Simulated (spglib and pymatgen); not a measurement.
Space group P6₃/mmc (No. 194); a = 6.7032 Å, b = 6.7032 Å, c = 4.9989 Å, α = 90.00°, β = 90.00°, γ = 120.00°

| atom | site | symmetry | x | y | z |
|---|---|---|---|---|---|
| Ca | 2d | -6m2 | 0.6667 | 0.3333 | 0.2500 |
| Cd | 6h | mm2 | 0.1574 | 0.3148 | 0.2500 |

### Question
How many optical modes are there at Γ, of which symmetry, and which show in IR and Raman spectra?

### Answer
Point group 6/mmm, 8 atoms in the primitive cell, 24 modes. Γ = A1g + A2g + 2B1g + E1g + 3E2g + 2A2u + B1u + B2u + 3E1u + E2u. Acoustic: A2u + E1u. IR active: A2u + 2E1u. Raman active: A1g + E1g + 3E2g. Silent: A2g + 2B1g + B1u + B2u + E2u. (Labels as in phonopy's character tables, standard setting.)

Coordinates from mp-1183517 of the Materials Project (computed, not measured). By spglib and pymatgen, symprec 0.01 Å.
